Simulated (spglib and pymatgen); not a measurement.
## HoMg₂: one structure

Input:

```cif
data_Ho4Mg8
_chemical_formula_sum 'Ho4 Mg8'
_space_group_name_H-M_alt 'P 1'
_space_group_IT_number 1
_cell_length_a 6.00318
_cell_length_b 6.00318
_cell_length_c 9.77897
_cell_angle_alpha 90.000
_cell_angle_beta 90.000
_cell_angle_gamma 120.000
loop_
_space_group_symop_operation_xyz
  'x, y, z'
loop_
_atom_site_label
_atom_site_type_symbol
_atom_site_fract_x
_atom_site_fract_y
_atom_site_fract_z
_atom_site_occupancy
Ho1 Ho 0.33333 0.66667 0.93618 1
Ho2 Ho 0.66667 0.33333 0.06382 1
Ho3 Ho 0.66667 0.33333 0.43618 1
Ho4 Ho 0.33333 0.66667 0.56382 1
Mg1 Mg 0.82907 0.65814 0.75000 1
Mg2 Mg 0.17093 0.34186 0.25000 1
Mg3 Mg 0.17093 0.82907 0.25000 1
Mg4 Mg 0.82907 0.17093 0.75000 1
Mg5 Mg 0.34186 0.17093 0.75000 1
Mg6 Mg 0.65814 0.82907 0.25000 1
Mg7 Mg 0.00000 0.00000 0.00000 1
Mg8 Mg 0.00000 0.00000 0.50000 1
```

Task: Determine the space group and list the independent atoms.

Result: Hexagonal, point group 6/mmm, Pearson symbol hP12; the primitive cell holds 12 atoms. Sites, in one of the equivalent choices of origin:

Space group P6₃/mmc (No. 194); a = b = 6.003 Å, c = 9.779 Å, α = β = 90.00°, γ = 120.00°

| atom | site | symmetry | x | y | z |
|---|---|---|---|---|---|
| Ho | 4f | 3m. | 0.6667 | 0.3333 | 0.0638 |
| Mg | 6h | mm2 | 0.1709 | 0.3419 | 0.2500 |
| Mg | 2a | -3m. | 0.0000 | 0.0000 | 0.0000 |

Structure: Materials Project mp-13499, relaxed with DFT. By spglib and pymatgen, symprec 0.01 Å.
